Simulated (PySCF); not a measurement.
SMILES CO/C=C\O, GFN2-xTB optimised geometry. Atoms within 1.6 Å of the plane z = 0.0 Å (x, y, z in Å): C1 (1.30, 1.32, 0.01), O2 (1.79, 0.00, 0.00), C3 (0.89, -1.01, 0.00), C4 (-0.44, -1.01, 0.00), O5 (-1.25, 0.11, 0.00), H6 (2.17, 1.97, 0.00), H7 (0.69, 1.52, -0.88), H8 (0.70, 1.52, 0.90), H9 (1.40, -1.96, 0.00), H10 (-0.94, -1.97, 0.00), H11 (-2.17, -0.17, 0.03).

Method: PBE/def2-TZVP (PySCF 2.14.0). Cells within 0.4 Å of a nucleus heavier than hydrogen are left out (blank, or x).

Map of the HOMO−1 amplitude (bohr^(-3/2)), clipped to [-0.25, 0.25] on the plane z = 0.0 Å; orbital energy -7.51 eV, overall sign arbitrary:

```
|555555555555555544444444444|
|555555555555555544444444444|
|555555555555555554444444444|
|555555555555555554444444444|
|555555555555555554444444444|
|555555555555555554444444444|
|555555444555555554433444444|
|555554444455555654312344444|
|555554444445556764212344444|
|5555544444445567xx123444444|
|5555554444444556xx234455544|
|555555544223455543355555555|
|555555554xx3444431x98655555|
|555555566xx4454420xx9755555|
|555555666755665422x98655555|
|555555555555x76xx3576655555|
|55555555544xx77xx3455555555|
|555555544432x66643445555555|
|555554444322455543444555555|
|554444444323444443444455555|
|444444444433444444444444554|
|444444444444444444444444444|
|444444444444444444444444444|
|444444444444444444444444444|
|444444444444444444444444444|
|444444444444444444444444444|
|444444444444444444444444444|
```
Scale: ten equal steps from -0.250 (start of '0') to 0.250 (end of '9'), in the order '0123456789'; x runs from -4.50 to 4.50, y from -4.50 (bottom) to 4.50 (top).
